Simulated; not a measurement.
p-xylylene (C8H8), SMILES C=c1ccc(=C)cc1.

The structure is a stationary point at PBE-D3(BJ)/def2-SVP.

Two levels are set side by side: PBE/def2-SVPD and PBE0/def2-SVPD. Energy differences of separate SCF runs at the same geometry; the states with an electron removed or added have multiplicity 2 and 2. Differences are taken from unrounded values.

```json
[
 {"quantity": "vertical ionisation energy (eV)", "PBE": "7.56"},
 {"quantity": "vertical electron affinity (eV)", "PBE": "0.34"},
 {"quantity": "vertical singlet–triplet gap (eV)", "PBE": "1.74"}
]
```

### Question
These are the PBE values. What does PBE0 give? (Estimate from the structure and the level; the computed values follow.)

### Answer

| quantity | PBE0 | PBE minus PBE0 |
|---|---|---|
| vertical ionisation energy (eV) | 7.51 | 0.05 |
| vertical electron affinity (eV) | 0.35 | -0.02 |
| vertical singlet–triplet gap (eV) | 1.63 | 0.11 |
